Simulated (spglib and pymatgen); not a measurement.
## NbSbO4 structure problem

NbSbO4: orthorhombic, a = 5.6081 Å, b = 11.9131 Å, c = 5.0163 Å, α = 90.00°, β = 90.00°, γ = 90.00°.

Give the spacings of the planes (0 3 -1) and (110) and the angle between them.

d(0 3 -1) = 3.114 Å, d(110) = 5.074 Å, angle between normals 70.5°; both lie in the zone [1 -1 -3].

Compute d for (-2 3 3) and (2 -1 3) and their interplanar angle.

d(-2 3 3) = 1.351 Å, d(2 -1 3) = 1.426 Å, angle between normals 66.2°; both lie in the zone [3 3 -1].

Compute d for (2 2 -1) and (133) and their interplanar angle.

d(2 2 -1) = 2.264 Å, d(133) = 1.486 Å, angle between normals 92.6°; both lie in the zone [9 -7 4].

Structure: Materials Project mp-3612, relaxed with DFT. (spglib and pymatgen; tolerance 0.01 Å.)
